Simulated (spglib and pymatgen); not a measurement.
Film: Gd(BC)2, P4/mbm (No. 127), a = b = 5.3476 Å, c = 3.6652 Å, α = β = γ = 90.00°.

Substrate: ZnO, P6₃mc (No. 186), a = b = 3.2373 Å, c = 5.2221 Å, α = β = 90.00°, γ = 120.00°; face (100).

Q: How well do low-index faces of Gd(BC)2 match ZnO (100)? Give a small common cell within about 3 % in length and 1 % in angle.

A: Several could match; the one computed here: lattice matching after Zur and McGill, cells up to 250 Å², about 3 % in length and 1 % in angle, strain as put on the film; geometry alone, chemistry at the interface ignored.

```json
[
 {"film face": "(001)", "film meshes": "3", "substrate meshes": "5", "area (Å²)": "84.5", "side 1 (Å)": "5.22", "side 2 (Å)": "16.19", "angle (°)": "90.0", "strain 1 (%)": "-2.3", "strain 2 (%)": "+0.9"},
 {"film face": "(100)", "film meshes": "6", "substrate meshes": "7", "area (Å²)": "118.3", "side 1 (Å)": "5.22", "side 2 (Å)": "22.66", "angle (°)": "90.0", "strain 1 (%)": "-2.3", "strain 2 (%)": "+3.0"},
 {"film face": "(110)", "film meshes": "none", "substrate meshes": "–", "area (Å²)": "–", "side 1 (Å)": "–", "side 2 (Å)": "–", "angle (°)": "–", "strain 1 (%)": "–", "strain 2 (%)": "–"},
 {"film face": "(101)", "film meshes": "1", "substrate meshes": "2", "area (Å²)": "33.8", "side 1 (Å)": "5.22", "side 2 (Å)": "6.47", "angle (°)": "90.0", "strain 1 (%)": "-2.3", "strain 2 (%)": "-0.1"}
]
```

ZnO: The structure is the DFT-relaxed one (GGA, GGA+U or r2SCAN) of Materials Project entry mp-2133.

The structure is the DFT-relaxed one (GGA, GGA+U or r2SCAN) of Materials Project entry mp-1080176. (spglib and pymatgen; tolerance 0.01 Å.)
